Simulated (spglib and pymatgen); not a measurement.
# Be2Re: a form to analyse

```cif
data_Be8Re4
_chemical_formula_sum 'Be8 Re4'
_space_group_name_H-M_alt 'P63/mmc'
_space_group_IT_number 194
_space_group_name_Hall '-P 6c 2c'
_cell_length_a 4.36168
_cell_length_b 4.36168
_cell_length_c 7.12271
_cell_angle_alpha 90.000
_cell_angle_beta 90.000
_cell_angle_gamma 120.000
loop_
_atom_site_label
_atom_site_type_symbol
_atom_site_symmetry_multiplicity
_atom_site_Wyckoff_symbol
_atom_site_fract_x
_atom_site_fract_y
_atom_site_fract_z
_atom_site_occupancy
Be1 Be 2 a 0.00000 0.00000 0.00000 1
Be2 Be 6 h 0.33793 0.16897 0.25000 1
Re1 Re 4 f 0.33333 0.66667 0.06118 1
```

Task: Compute the powder pattern for Cu Kα radiation (λ = 1.54184 Å).

Result: Simulated powder pattern, Cu Kα, λ = 1.54184 Å (kinematic, ideal powder, no thermal factors, no anomalous dispersion; the 30 strongest lines at most, above 1 %, up to 2θ = 90°):

```json
[
 {"2θ (°)": "23.55", "I/Imax (%)": "92", "hkl": "(1 0 -1 0)"},
 {"2θ (°)": "25.00", "I/Imax (%)": "55", "hkl": "(0002)"},
 {"2θ (°)": "26.71", "I/Imax (%)": "58", "hkl": "(1 0 -1 1)"},
 {"2θ (°)": "34.62", "I/Imax (%)": "39", "hkl": "(1 0 -1 2)"},
 {"2θ (°)": "41.40", "I/Imax (%)": "98", "hkl": "(1 1 -2 0)"},
 {"2θ (°)": "45.10", "I/Imax (%)": "100", "hkl": "(1 0 -1 3)"},
 {"2θ (°)": "48.18", "I/Imax (%)": "16", "hkl": "(2 0 -2 0)"},
 {"2θ (°)": "48.98", "I/Imax (%)": "68", "hkl": "(1 1 -2 2)"},
 {"2θ (°)": "49.96", "I/Imax (%)": "15", "hkl": "(2 0 -2 1)"},
 {"2θ (°)": "55.04", "I/Imax (%)": "9.0", "hkl": "(2 0 -2 2)"},
 {"2θ (°)": "62.88", "I/Imax (%)": "33", "hkl": "(2 0 -2 3)"},
 {"2θ (°)": "65.36", "I/Imax (%)": "12", "hkl": "(2 1 -3 0)"},
 {"2θ (°)": "66.83", "I/Imax (%)": "9.6", "hkl": "(2 1 -3 1)"},
 {"2θ (°)": "70.67", "I/Imax (%)": "27", "hkl": "(1 0 -1 5)"},
 {"2θ (°)": "71.15", "I/Imax (%)": "10", "hkl": "(2 1 -3 2)"},
 {"2θ (°)": "75.51", "I/Imax (%)": "18", "hkl": "(3 0 -3 0)"},
 {"2θ (°)": "78.11", "I/Imax (%)": "42", "hkl": "(2 1 -3 3)"},
 {"2θ (°)": "80.99", "I/Imax (%)": "19", "hkl": "(3 0 -3 2)+(0006)"},
 {"2θ (°)": "85.35", "I/Imax (%)": "19", "hkl": "(2 0 -2 5)"},
 {"2θ (°)": "85.80", "I/Imax (%)": "3.1", "hkl": "(1 0 -1 6)"},
 {"2θ (°)": "89.98", "I/Imax (%)": "13", "hkl": "(2 2 -4 0)"}
]
```

Structure: Materials Project mp-11275, relaxed with DFT. Analysis: spglib and pymatgen, 0.01 Å.
